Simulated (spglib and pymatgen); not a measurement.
Simulated powder pattern, Cu Kα1, λ = 1.54056 Å (kinematic, ideal powder, no thermal factors, no anomalous dispersion; the 14 strongest lines at most, above 1 %, up to 2θ = 90°):

```
2θ (°)  I/Imax (%)
------  ----------
31.53           25
36.47           22
36.54          100
48.96           15
56.15           20
65.69           19
65.83          3.1
68.82           22
68.87           16
77.49          2.6
77.67          3.9
86.04          3.1
```

Question: Which structure gives this pattern?
(A) TmHg, Pm-3m (No. 221), a = b = c = 3.6444 Å, α = β = γ = 90.00°
(B) TmS, Fm-3m (No. 225), a = b = c = 5.4067 Å, α = β = γ = 90.00°
(C) TmIr, Pm-3m (No. 221), a = b = c = 3.3566 Å, α = β = γ = 90.00°
(D) TmHg3, P6₃/mmc (No. 194), a = b = 6.5472 Å, c = 4.9232 Å, α = β = 90.00°, γ = 120.00°

Answer: D, TmHg3, P6₃/mmc (No. 194), a = b = 6.5472 Å, c = 4.9232 Å, α = β = 90.00°, γ = 120.00°

Other candidates: TmHg, DFT-relaxed, Materials Project mp-11475; TmIr, DFT-relaxed, Materials Project mp-11483; TmS, DFT-relaxed, Materials Project mp-1766.

The structure is the DFT-relaxed one (GGA, GGA+U or r2SCAN) of Materials Project entry mp-865327. Worked out with spglib and pymatgen to 0.01 Å.
